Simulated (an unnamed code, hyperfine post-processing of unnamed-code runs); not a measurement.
# Li2MnBPO7: working out a paramagnetic 11B shift

A spin-polarised calculation (DFT, r2SCAN, plane-wave PAW, default files (PAW set soft_2), collinear spin, scalar-relativistic; the unnamed code) with all Mn moments parallel (S = 1.5 each) puts a spin density ρ↑ − ρ↓ of 0.1324 e/Å³, counted along the moments, at one B nucleus (1 Mn through links of 90° (2)). Take g = 2, spin-only moments and Θ = 0 K (a pure Curie law); γ/2π of 11B is 13.6630 MHz/T.

**Task.** Find the contact field, the hyperfine constant and the contact shift at 298 K and 380 K, supposing that the crystal is a paramagnet with these local moments at both.

1. A spin density ρ_s carries a moment density μB ρ_s, and the contact field is B_c = (2μ₀/3) μB ρ_s. For 1 e/Å³ that is 7.769 T, so B_c = 1.029 T.

2. With H = A S·I summed over the ions, A = γB_c/(2πS) = 13.6630 × 1.029 / 1.5 = 9.37 MHz.

3. In a field B0 the paramagnet reaches only a fraction of saturation, M/M_sat = g μB (S + 1) B0 / [3 k_B (T − Θ)]. At 298 K this is 3.7568e-03 per tesla, or 3.53 % at 9.4 T.

4. The shift is that fraction of B_c over B0, so B0 drops out: δ = 1.029 × 3.7568e-03 × 10⁶ = 3870 ppm at 298 K.

5. At 380 K it scales by (298 − Θ)/(380 − Θ) = 0.784, to 3030 ppm.

6. The sign says that the spin at the nucleus is parallel to the Mn moments, as where half-filled orbitals delocalise onto the site. Over this level and the 2 others of the session's ladder with the same moment and an open gap (any hybrids aside), the field runs from 1.00 to 1.04 T. Orbital and pseudocontact parts are not included.

Wall times in the study that this comes from, which may hold more runs than are used here (unnamed code, Li2MnBPO7, 24 atoms), all on 8 threads of Intel Xeon 6975P-C (Granite Rapids), shared host:

| run | level | k-mesh | cutoff | runs | wall time |
| --- | --- | --- | --- | --- | --- |
| relaxation of atoms and fields at the nuclei | r2SCAN, spin-polarised | 4×3×2 | 500 eV | 1 | 43 s |
| SCF and fields at the nuclei | r2SCAN, spin-polarised | 4×4×3 | 500 eV | 2 | 21 to 28 s each |
| SCF and fields at the nuclei | r2SCAN+U, spin-polarised | 4×4×3 | 500 eV | 1 | 19 s |
| SCF and fields at the nuclei | PBEsol+U, spin-polarised | 4×4×3 | 420 eV | 1 | 11 s |

[Hosts, paths, dates, database ids (printed as entryN), source tags and the programs' standing remarks are cut or masked in the printed files.]
